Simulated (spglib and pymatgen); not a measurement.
A powder of AlPd is trigonal.

Simulated powder pattern, Mo Kα, λ = 0.71073 Å (kinematic, ideal powder, no thermal factors, no anomalous dispersion; the 18 strongest lines at most, above 1 %, up to 2θ = 45°):

```tsv
2θ (°)	I/Imax (%)
11.10	28
13.34	57
17.42	24
17.75	12
18.52	10.0
18.87	100
18.94	61
22.30	16
22.92	15
27.08	8.0
27.59	7.5
30.14	17
30.32	15
30.79	15
30.98	7.6
32.98	11
33.15	11
33.89	16
```

### Question
Index the lines and give the lattice centring and cell parameters.

### Answer
Centring R, a = 15.635 Å, b = 15.635 Å, c = 5.281 Å, α = 90.00°, β = 90.00°, γ = 120.00°. Lines: 11.10° (3 -1 -2 1)+(2 1 -3 1), 13.34° (1 3 -4 1)+(4 -3 -1 1), 17.42° (1 2 -3 2)+(3 -2 -1 2), 17.75° (6 -4 -2 1)+(2 4 -6 1), 18.52° (5 1 -6 1)+(6 -1 -5 1), 18.87° (2 5 -7 0)+(5 2 -7 0), 18.94° (4 -1 -3 2)+(3 1 -4 2), 22.30° (4 2 -6 2)+(6 -2 -4 2), 22.92° (6 -5 -1 2)+(1 5 -6 2), 27.08° (8 1 -9 1)+(9 -1 -8 1), 27.59° (10 -6 -4 1)+(4 6 -10 1), 30.14° (7 -2 -5 3)+(2 5 -7 3), 30.32° (9 -8 -1 2)+(1 8 -9 2), 30.79° (6 4 -10 2)+(10 -4 -6 2), 30.98° (3 8 -11 1)+(11 -8 -3 1), 32.98° (9 3 -12 0)+(3 9 -12 0), 33.15° (1 3 -4 4)+(4 -3 -1 4), 33.89° (11 -3 -8 2). The structure behind the pattern has space group R-3, hexagonal axes (No. 148); the lines alone need not fix it.

Structure: Materials Project mp-669546, relaxed with DFT. (spglib and pymatgen; tolerance 0.01 Å.)
